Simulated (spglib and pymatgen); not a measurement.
The cell below is in an arbitrary setting: basis, origin, orientation and order of atoms are not standard.

```xyz
16
Lattice="0.0000 8.6846 6.8699 2.8844 0.0000 -6.8699 0.0000 0.0000 -13.7398" Properties=species:S:1:pos:R:3 pbc="T T T"
Ge     0.7217     2.4859    -7.0922
Ge     0.7279     5.3110    -2.1974
Ge     2.1639     6.8282   -10.5272
Ge     0.7156     8.3454     4.6725
Ge     2.1578     0.9687   -12.5023
Ge     2.1701     4.0031    -5.6324
Ge     0.3746     7.9499    -6.5821
Ge     2.5111     3.6076    -3.1471
Ge     1.8168     1.3642   -10.0170
Ge     1.0689     5.7065     0.2879
Y      2.0835     1.0463    -4.5495
Y      0.7217     2.4859    -1.0129
Y      2.1639     6.8282    -4.4479
Y      0.6413     8.2677    -1.1146
Y      2.2444     3.9254   -11.4194
Y      0.8022     5.3886    -7.9845
```

**Question.** What is the symmetry of this crystal? Give space group, standard cell and sites.

**Answer.** Orthorhombic, point group mm2, Pearson symbol oF64; the primitive cell holds 16 atoms. Sites, in one of the equivalent choices of origin:

Space group Fdd2 (No. 43); a = 5.769 Å, b = 17.369 Å, c = 13.740 Å, α = β = γ = 90.00°

```json
[
 {"atom": "Y", "site": "8a", "symmetry": "..2", "x": "0.0000", "y": "0.0000", "z": "0.5040"},
 {"atom": "Y", "site": "16b", "symmetry": "1", "x": "0.2361", "y": "0.0829", "z": "0.2466"},
 {"atom": "Ge", "site": "16b", "symmetry": "1", "x": "0.0602", "y": "0.3146", "z": "0.0987"},
 {"atom": "Ge", "site": "16b", "symmetry": "1", "x": "0.2489", "y": "0.0873", "z": "0.6678"},
 {"atom": "Ge", "site": "8a", "symmetry": "..2", "x": "0.0000", "y": "0.0000", "z": "0.0616"}
]
```

The structure is the DFT-relaxed one (GGA, GGA+U or r2SCAN) of Materials Project entry mp-17118. Worked out with spglib and pymatgen to 0.01 Å.
